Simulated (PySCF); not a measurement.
Gas-phase reaction: 2 HBNH + 2 H → 2 BH₃ + N₂

Method: PySCF energies plus ideal-gas RRHO corrections (1 bar). † marks an energy on the PBE0/def2-TZVP geometry and frequencies; other levels use their own. MP2 freezes the core. 6-31G* has spherical d functions here. Open shells (unrestricted): H (multiplicity 2); the rest are closed-shell singlets. HBNH: computed as isolated molecules; such fragments, hydroxides, amides, oligomers or adducts are transient or little studied in the gas. MP2 isn't extrapolated to the basis-set limit.

HF/6-31G* gives ΔH°(298 K) = -362 kJ.

Problem. What do M06-2X/def2-TZVP†, HF/def2-TZVP†, MP2/def2-TZVPP† give?

Solution. M06-2X/def2-TZVP†: -325 kJ; HF/def2-TZVP†: -335 kJ; MP2/def2-TZVPP†: -306 kJ. For scale, ΔH°(298 K) is -362 kJ at this level, -325 kJ at ωB97M-V/def2-TZVP†, and runs from -366 to -247 kJ over the 20 levels computed († marks an energy on the PBE0/def2-TZVP geometry).
